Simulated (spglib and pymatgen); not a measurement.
# Cs₂NaTbF₆: a form to analyse

A powder of Cs2NaTbF6 is cubic.

Simulated powder pattern, Fe Kα, λ = 1.93735 Å (kinematic, ideal powder, no thermal factors, no anomalous dispersion; the 18 strongest lines at most, above 1 %, up to 2θ = 90°):

| 2θ (°) | I/Imax (%) |
|---|---|
| 21.46 | 26 |
| 35.39 | 100 |
| 41.76 | 14 |
| 43.71 | 8.9 |
| 50.92 | 36 |
| 55.87 | 5.7 |
| 63.54 | 40 |
| 67.89 | 5.4 |
| 74.88 | 22 |
| 78.96 | 5.4 |
| 85.64 | 19 |
| 89.61 | 2.0 |

Task: Index the lines and give the lattice centring and cell parameters.

Result: With 1/d² = (h² + k² + l²)/a², the values of sin²θ stand in the ratios 3 : 8 : 11 : 12 : 16 : 19 : 24 : 27 : 32 : 35 : 40 : 43. Centring F, a = 9.0135 Å, b = 9.0135 Å, c = 9.0135 Å, α = 90.00°, β = 90.00°, γ = 90.00°. Lines: 21.46° (111), 35.39° (220), 41.76° (311), 43.71° (222), 50.92° (400), 55.87° (331), 63.54° (422), 67.89° (511)+(333), 74.88° (440), 78.96° (531), 85.64° (620), 89.61° (533). The structure behind the pattern has space group Fm-3m (No. 225); the lines alone need not fix it.

The structure is the DFT-relaxed one (GGA, GGA+U or r2SCAN) of Materials Project entry mp-1206873. By spglib and pymatgen, symprec 0.01 Å.
